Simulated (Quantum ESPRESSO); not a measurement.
Quadrupole interaction in Cs2TlBiF6

```
CELL_PARAMETERS angstrom
      0.00000     4.88526     4.88526
      4.88526     0.00000     4.88526
      4.88526     4.88526     0.00000
ATOMIC_POSITIONS crystal
  Cs 0.75000 0.75000 0.75000
  Cs 0.25000 0.25000 0.25000
  Tl 0.50000 0.50000 0.50000
  Bi 0.00000 0.00000 0.00000
  F  0.76949 0.23051 0.23051
  F  0.23051 0.76949 0.76949
  F  0.23051 0.76949 0.23051
  F  0.76949 0.23051 0.76949
  F  0.23051 0.23051 0.76949
  F  0.76949 0.76949 0.23051
```
Geometry: a computed entry of the Materials Project; it was not checked against measured cells. It is Cs2TlBiF6 in Fm-3m; whether this form has been observed was not checked. Stability against distortions was not tested. Forces on the atoms reach 0.12 eV/Å at this level.

Computed: field gradients by a PBE PAW density (pw.x of a modified build of Quantum ESPRESSO, JTH datasets) with the all-electron reconstruction of Petrilli and co-workers, 22.5 Ha, k-mesh 4×4×4 through Γ.

```json
[
 {"site": "Cs (atoms 1, 2)", "site symmetry": "-43m", "Vzz (10²¹ V/m²)": "0", "η_Q": "–", "∣C_Q∣ (MHz)": "0 (¹³³Cs)"},
 {"site": "Tl (atom 3)", "site symmetry": "m-3m", "Vzz (10²¹ V/m²)": "0", "η_Q": "–", "∣C_Q∣ (MHz)": "–"},
 {"site": "Bi (atom 4)", "site symmetry": "m-3m", "Vzz (10²¹ V/m²)": "0", "η_Q": "–", "∣C_Q∣ (MHz)": "0 (²⁰⁹Bi)"},
 {"site": "F (atoms 5, 6, 7, 8, 9, 10)", "site symmetry": "4mm", "Vzz (10²¹ V/m²)": "4.86", "η_Q": "0.00", "∣C_Q∣ (MHz)": "–"}
]
```

Quadrupole moments taken as inputs (sizes, barn, from the tables of PySCF and pymatgen): ¹³³Cs 0.00343, ²⁰⁹Bi 0.516.

Convention: |Vzz| is the largest principal value, η_Q = (Vxx − Vyy)/Vzz, |C_Q| = |eQVzz/h|. Cores are frozen. Against all-electron runs on small test molecules, this scheme's |Vzz| missed by −6 to +4 % (−29 % in KF) on F. The structure is static (0 K, no zero-point motion).
